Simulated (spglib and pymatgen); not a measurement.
**LiCaFeF6: one structure**

```cif
data_Ca2F12Fe2Li2
_chemical_formula_sum 'Li2 Ca2 Fe2 F12'
_space_group_name_H-M_alt 'P-31c'
_space_group_IT_number 163
_space_group_name_Hall '-P 3 2c'
_cell_length_a 5.22598
_cell_length_b 5.22598
_cell_length_c 9.92805
_cell_angle_alpha 90.000
_cell_angle_beta 90.000
_cell_angle_gamma 120.000
loop_
_atom_site_label
_atom_site_type_symbol
_atom_site_symmetry_multiplicity
_atom_site_Wyckoff_symbol
_atom_site_fract_x
_atom_site_fract_y
_atom_site_fract_z
_atom_site_occupancy
Li1 Li 2 d 0.66667 0.33333 0.25000 1
Ca1 Ca 2 b 0.00000 0.00000 0.00000 1
Fe1 Fe 2 c 0.33333 0.66667 0.25000 1
F1 F 12 i 0.01558 0.36118 0.36048 1
```

Problem. With the formal charges Li +1, Ca +2, Fe +3, F -1, give the electrostatic site potentials and the Ewald energy per formula unit.

Solution. Ewald energy -107.24 eV per LiCaFeF6 (-10347 kJ/mol). Potentials: Li (2d) -13.22 V, Ca (2b) -19.33 V, Fe (2c) -29.56 V, F (12i) 12.32 V (zero of potential: the cell average). This is the point-charge term alone, without repulsion, polarisation or covalency.

Structure: Materials Project mp-1211093, relaxed with DFT. By spglib and pymatgen, symprec 0.01 Å.
